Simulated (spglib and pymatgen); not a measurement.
```cif
data_InO8RbW2
_chemical_formula_sum 'Rb1 In1 W2 O8'
_space_group_name_H-M_alt 'P-3m1'
_space_group_IT_number 164
_space_group_name_Hall '-P 3 2"'
_cell_length_a 5.97878
_cell_length_b 5.97878
_cell_length_c 7.90659
_cell_angle_alpha 90.000
_cell_angle_beta 90.000
_cell_angle_gamma 120.000
loop_
_atom_site_label
_atom_site_type_symbol
_atom_site_symmetry_multiplicity
_atom_site_Wyckoff_symbol
_atom_site_fract_x
_atom_site_fract_y
_atom_site_fract_z
_atom_site_occupancy
Rb1 Rb 1 b 0.00000 0.00000 0.50000 1
In1 In 1 a 0.00000 0.00000 0.00000 1
W1 W 2 d 0.33333 0.66667 0.23565 1
O1 O 6 i 0.16540 0.33080 0.16541 1
O2 O 2 d 0.33333 0.66667 0.46025 1
```

### Question
Decompose the zone-centre vibrations into irreducible representations and say which are IR or Raman active.

### Answer
Point group -3m, 12 atoms in the primitive cell, 36 modes. Γ = 4A1g + A2g + 5Eg + A1u + 6A2u + 7Eu. Acoustic: A2u + Eu. IR active: 5A2u + 6Eu. Raman active: 4A1g + 5Eg. Silent: A2g + A1u. (Labels as in phonopy's character tables, standard setting.)

The structure is the DFT-relaxed one (GGA, GGA+U or r2SCAN) of Materials Project entry mp-504667. Analysis: spglib and pymatgen, 0.01 Å.
